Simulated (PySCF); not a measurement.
Gas-phase reaction: Zn + 2 C3H5 (allyl) = ZnH2 + 2 C3H4 (propyne)

Method: PySCF energies plus ideal-gas RRHO corrections (1 bar). S°(298 K) at PBE0/def2-TZVP differs from the NASA 1993 table for C3H5 (allyl) (-17 J/mol/K); whether the harmonic model or the table's entry is off was not settled. † marks an energy on the PBE0/def2-TZVP geometry and frequencies; other levels use their own. MP2 freezes the core. 6-31G* has spherical d functions here. Open shells (unrestricted): C3H5 (allyl) (multiplicity 2); the rest are closed-shell singlets. Zn: all electrons, no relativistic terms. ZnH2: computed as isolated molecules; such fragments, hydroxides, amides, oligomers or adducts are transient or little studied in the gas. MP2 isn't extrapolated to the basis-set limit; its ΔH°(298 K) is -19.6 kJ in def2-SVP and -32.6 kJ in def2-TZVPP. The harmonic model lacks anharmonicity and excited electronic states, which grow with temperature; levels with a mode under 35 cm⁻¹ are left out. Warning, spin contamination: C3H5 (allyl) (HF/6-31G*, MP2/def2-SVP†).

ΔH° and ΔS° at 298 K: HF/6-31G* 209 kJ, 16 J/K; M06-2X/def2-TZVP† 60 kJ, 18 J/K; MP2/def2-SVP† -20 kJ, 18 J/K.

With the heat capacities included, give log10 K (1 bar) at 1200, 1400, 1600, 2000, 2500 K from HF/6-31G*, M06-2X/def2-TZVP†, MP2/def2-SVP†.


| T (K) | HF/6-31G* | M06-2X/def2-TZVP† | MP2/def2-SVP† |
|---|---|---|---|
| 1200 | -8.2 | -1.5 | 1.9 |
| 1400 | -6.9 | -1.2 | 1.8 |
| 1600 | -6.0 | -0.9 | 1.7 |
| 2000 | -4.6 | -0.5 | 1.6 |
| 2500 | -3.6 | -0.2 | 1.4 |
